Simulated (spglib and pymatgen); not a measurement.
Space group Fm-3m (No. 225); a = b = c = 12.512 Å, α = β = γ = 90.00°

| atom | site | symmetry | x | y | z |
|---|---|---|---|---|---|
| Rb | 8c | -43m | 0.2500 | 0.2500 | 0.2500 |
| Sc | 4a | m-3m | 0.0000 | 0.0000 | 0.0000 |
| Tl | 4b | m-3m | 0.5000 | 0.5000 | 0.5000 |
| I | 24e | 4m.m | 0.0000 | 0.0000 | 0.2314 |

Q: What layers does a cut along (211) meet, and what is the surface unit cell?

A: Surface mesh 8.847 Å × 21.672 Å, angle 90.0°, area 191.74 Å². The stacking repeats (up to a lateral shift) every 2.554 Å. Layers (atoms within 0.1 Å grouped), per mesh:

| layer | height (Å) | atoms | formal charge | gap to next (Å) |
|---|---|---|---|---|
| 1 | 0.00 | I | -1 | 0.19 |
| 2 | 0.19 | Sc Tl Rb2 | +6 | 0.19 |
| 3 | 0.38 | I | -1 | 0.99 |
| 4 | 1.37 | I2 | -2 | 0.19 |
| 5 | 1.56 | I2 | -2 | 0.99 |

With formal charges Rb +1, Sc +3, Tl +1, I -1: the layers are charged, but a repeat unit that starts at layer 5 has no dipole, Tasker type II (non-polar for that cut).

The structure is the DFT-relaxed one (GGA, GGA+U or r2SCAN) of Materials Project entry mp-1114163. Analysis: spglib and pymatgen, 0.01 Å.
